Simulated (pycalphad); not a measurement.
Source of the numbers: pycalphad with the COST 507 light-alloy database (1999); pressure 1 atm. The data set is of 1999 and partly superseded. The system is extrapolated from its subsystems; higher-order compounds may be missing. Amounts are mole fractions of atoms. Kinetics are ignored, which matters at the lower temperatures.

**Question.** Give the equilibrium state of Al-1.38Zn-0.35Cu-0.99Mg (at.%) at 420 K.

**Answer.** fcc, fraction 0.970, with 0.29 Zn, 0.01 Cu, 0.09 Mg at.%; LAVES_C14, fraction 0.018, with 59.9 Zn, 2.4 Cu, 33.3 Mg at.%; SPHASE, fraction 0.012, with no Zn, 25.0 Cu, 25.0 Mg at.%.

**Question.** Give the equilibrium state of Al-1.38Zn-0.35Cu-0.99Mg (at.%) at 900 K.

**Answer.** fcc, fraction 0.885, with 1.2 Zn, 0.17 Cu, 0.77 Mg at.%; liquid, fraction 0.115, with 2.9 Zn, 1.7 Cu, 2.7 Mg at.%.

Database names, with the compositions (at.%) that they take in these runs: SPHASE: Al 50 Cu 25 Mg 25; LAVES_C14: Zn 41-63 Mg 33 Al 3-16 Cu 1-10. An entry "none" or "no" means that the model of the phase leaves that element out.
